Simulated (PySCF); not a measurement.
Gas-phase reaction: Ga(CH3)2Cl + GaCl3 + 2 HCl ⇌ 2 CH2Cl2 + 2 GaH2Cl

Energies from PySCF, thermal terms from the rigid-rotor harmonic-oscillator model, ideal gas at 1 bar. † marks an energy on the PBE0/def2-TZVP geometry and frequencies; other levels use their own. MP2 freezes the core. 6-31G* has spherical d functions here. All species are closed-shell singlets. B3LYP is the form with VWN-RPA correlation. Ga: all electrons, no relativistic terms. Ga(CH3)2Cl, GaH2Cl: computed as isolated molecules; such fragments, hydroxides, amides, oligomers or adducts are transient or little studied in the gas. MP2 isn't extrapolated to the basis-set limit.

| level | ΔH°(298 K), kJ |
|---|---|
| B3LYP/6-31G* | … |
| BLYP/def2-TZVP† | … |
| HF/6-31G* | 455 |
| HF/def2-TZVP† | 490 |
| MP2/def2-TZVPP† | 517 |
| PBE/def2-TZVP† | 452 |
| PBE0/def2-QZVP† | 473 |
| PBE0/def2-SVP† | … |
| PBE0/def2-TZVP | 470 |
| ωB97M-V/def2-TZVP† | 475 |
| ωB97X-V/def2-TZVP† | … |

Fill in the missing entries.


- B3LYP/6-31G*, ΔH°(298 K), kJ: 433
- BLYP/def2-TZVP†, ΔH°(298 K), kJ: 449
- PBE0/def2-SVP†, ΔH°(298 K), kJ: 489
- ωB97X-V/def2-TZVP†, ΔH°(298 K), kJ: 470
